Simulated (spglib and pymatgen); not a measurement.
Space group Pnma (No. 62); a = 6.939 Å, b = 4.455 Å, c = 7.536 Å, α = β = γ = 90.00°

| atom | site | symmetry | x | y | z |
|---|---|---|---|---|---|
| Dy | 4c | .m. | 0.4823 | 0.2500 | 0.1993 |
| Ga | 4c | .m. | 0.1776 | 0.7500 | 0.0775 |
| Pd | 4c | .m. | 0.2150 | 0.2500 | 0.9055 |

Q: Which lines does a powder of this crystal give with Fe Kα radiation (λ = 1.93735 Å)?

A: Simulated powder pattern, Fe Kα, λ = 1.93735 Å (kinematic, ideal powder, no thermal factors, no anomalous dispersion; the 30 strongest lines at most, above 1 %, up to 2θ = 90°):

```
2θ (°)  I/Imax (%)    hkl
------  ----------  -----
29.26          8.7  (011)
29.79          2.9  (002)
33.55          5.5  (111)
34.02          2.4  (102)
35.80          1.9  (201)
41.45          2.5  (210)
42.75           45  (112)
44.23          100  (211)
44.61           34  (202)
48.42           13  (103)
51.55           38  (020)
51.96           17  (301)
52.55           45  (013)
55.31          2.0  (113)
58.86          4.2  (302)
63.12          1.6  (213)
67.89          5.6  (400)
69.40          4.7  (303)
70.26          6.2  (114)
70.50           18  (222)
71.61          4.4  (204)
73.41          8.0  (123)
73.63          1.5  (410)
75.59          5.3  (411)
75.86          2.3  (402)
76.23           11  (321)
81.39          1.5  (412)
82.01          3.3  (322)
82.24          7.7  (105)
88.51           20  (314)
```

The structure is the DFT-relaxed one (GGA, GGA+U or r2SCAN) of Materials Project entry mp-22129. Analysis: spglib and pymatgen, 0.01 Å.
